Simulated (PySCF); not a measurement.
Gas-phase reaction: 2 B(OH)3 + 2 B2O2 + 2 ClO = 6 HBO2 + Cl2

Method: PySCF energies plus ideal-gas RRHO corrections (1 bar). † marks an energy on the PBE0/def2-TZVP geometry and frequencies; other levels use their own. Open shells (unrestricted): ClO (multiplicity 2); the rest are closed-shell singlets. Spin-orbit splitting is ignored; it lowers the true energy and changes the entropy of ClO. B3LYP is the form with VWN-RPA correlation.

B3LYP/def2-TZVP† gives ΔH°(298 K) = -575 kJ.

### Question
What do PBE0/def2-QZVP†, PBE/def2-SVP, M06-2X/def2-TZVP† give?

### Answer
PBE0/def2-QZVP†: -555 kJ; PBE/def2-SVP: -561 kJ; M06-2X/def2-TZVP†: -616 kJ. For scale, ΔH°(298 K) is -575 kJ at this level, -578 kJ at ωB97M-V/def2-TZVP†, and runs from -894 to -539 kJ over the 14 levels computed.
